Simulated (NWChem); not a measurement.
Species: CH$_{5}$FO$_{2}$Si; SMILES OC[Si@H](O)F

```xyz
10

O     -0.0067    -2.1778     0.0148
C     -0.8490    -1.0659    -0.2135
Si     0.0008     0.4984     0.3641
O     -0.7585     1.8054    -0.2967
F      1.5180     0.3639    -0.2290
H      0.8346    -2.0000    -0.4216
H     -1.1543    -0.9638    -1.2756
H     -1.7810    -1.2331     0.3511
H      0.1614     0.6338     1.8365
H     -0.5175     2.6844     0.0089
```
Atoms are numbered in this order, from 1.

All runs: NWChem. The geometry was optimised at PBE0/def2-SVP.

For level PBE/def2-TZVP:

```yaml
highest occupied level (eV): -6.13
orbital gap (eV): 5.58
dipole (D): 1.82
```

Problem. How do the values read with level PW6B95/def2-TZVP instead?

Solution. The highest occupied level (eV) is -7.85. The orbital gap (eV) is 8.14. The dipole (D) is 1.97.
